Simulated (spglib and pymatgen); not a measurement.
## Ca2SiSe4: a form to analyse

Space group Pnma (No. 62); a = 14.2386 Å, b = 8.5633 Å, c = 6.5472 Å, α = β = γ = 90.00°

```json
[
 {"atom": "Ca", "site": "4a", "symmetry": "-1", "x": "0.0000", "y": "0.0000", "z": "0.0000"},
 {"atom": "Ca", "site": "4c", "symmetry": ".m.", "x": "0.2282", "y": "0.2500", "z": "0.5182"},
 {"atom": "Si", "site": "4c", "symmetry": ".m.", "x": "0.4077", "y": "0.2500", "z": "0.0978"},
 {"atom": "Se", "site": "4c", "symmetry": ".m.", "x": "0.0930", "y": "0.7500", "z": "0.2530"},
 {"atom": "Se", "site": "4c", "symmetry": ".m.", "x": "0.0571", "y": "0.2500", "z": "0.2733"},
 {"atom": "Se", "site": "8d", "symmetry": "1", "x": "0.3318", "y": "0.0400", "z": "0.2372"}
]
```

### Question
List the strongest reflections for Cu Kα radiation (λ = 1.54184 Å).

### Answer
Simulated powder pattern, Cu Kα, λ = 1.54184 Å (kinematic, ideal powder, no thermal factors, no anomalous dispersion; the 30 strongest lines at most, above 1 %, up to 2θ = 90°):

```csv
2θ (°),d (Å),I/Imax (%),hkl
16.19,5.474,18,(210)
17.05,5.201,8.5,(011)
18.16,4.885,5.0,(111)
23.15,3.843,8.1,(301)
24.26,3.669,11,(220)
25.41,3.506,7.2,(311)
25.63,3.475,14,(121)
27.24,3.274,25,(002)
27.87,3.201,100,(221)
28.54,3.127,64,(401)
34.27,2.617,5.3,(031)
36.59,2.456,8.4,(231)
36.79,2.443,51,(222)
37.32,2.410,16,(402)
38.82,2.319,5.1,(412)
39.40,2.287,6.6,(610)
42.21,2.141,20,(040)
42.90,2.108,6.0,(431)
43.61,2.076,35,(620)
48.54,1.876,29,(223)
48.96,1.861,15,(403)
51.75,1.767,14,(441)
52.18,1.753,10,(622)
56.20,1.637,8.1,(004)
57.59,1.600,5.5,(442)
59.08,1.564,5.5,(802)
66.59,1.404,7.3,(443)
67.04,1.396,4.8,(452)
68.41,1.371,6.6,(832)
73.71,1.285,9.4,(624)
```

Structure: Materials Project mp-1194183, relaxed with DFT. Analysis: spglib and pymatgen, 0.01 Å.
